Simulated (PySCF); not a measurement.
Gas-phase reaction: CH3CN + 4 NH2 ⇌ (CH3)2NH + 2 N2H2

Method: PySCF energies plus ideal-gas RRHO corrections (1 bar). † marks an energy on the PBE0/def2-TZVP geometry and frequencies; other levels use their own. CCSD(T) freezes the core. 6-31G* has spherical d functions here. Open shells (unrestricted): NH2 (multiplicity 2); the rest are closed-shell singlets. B3LYP is the form with VWN-RPA correlation. CCSD(T) isn't extrapolated to the basis-set limit; its ΔH°(298 K) is -442.4 kJ in def2-SVP and -412.9 kJ in def2-TZVPP. The harmonic model lacks anharmonicity and excited electronic states, which grow with temperature; levels with a mode under 35 cm⁻¹ are left out. Internal rotation in (CH3)2NH is treated as a harmonic vibration of one conformer, which makes the entropy rough.

ΔH° and ΔS° at 298 K: B3LYP/6-31G* -452 kJ, -315 J/K; B3LYP/def2-TZVP† -398 kJ, -314 J/K; CCSD(T)/def2-SVP† -442 kJ, -314 J/K; CCSD(T)/def2-TZVPP† -413 kJ, -314 J/K; HF/6-31G* -121 kJ, -314 J/K; M06-2X/def2-TZVP† -453 kJ, -314 J/K.

Question: With the heat capacities included, give log10 K (1 bar) at 500, 1000, 1200, 1400, 1800 K from B3LYP/6-31G*, B3LYP/def2-TZVP†, CCSD(T)/def2-SVP†, CCSD(T)/def2-TZVPP†, HF/6-31G*, M06-2X/def2-TZVP†.

Answer: 
```
T (K)  B3LYP/6-31G*  B3LYP/def2-TZVP†  CCSD(T)/def2-SVP†  CCSD(T)/def2-TZVPP†  HF/6-31G*  M06-2X/def2-TZVP†
-----  ------------  ----------------  -----------------  -------------------  ---------  -----------------
500            30.5              25.0               29.6                 26.5       -4.0               30.7
1000            6.4               3.7                6.0                  4.4      -10.9                6.5
1200            2.4               0.1                2.1                  0.8      -12.1                2.5
1400           -0.4              -2.4               -0.7                 -1.8      -12.9               -0.3
1800           -4.1              -5.6               -4.4                 -5.2      -13.9               -4.0
```
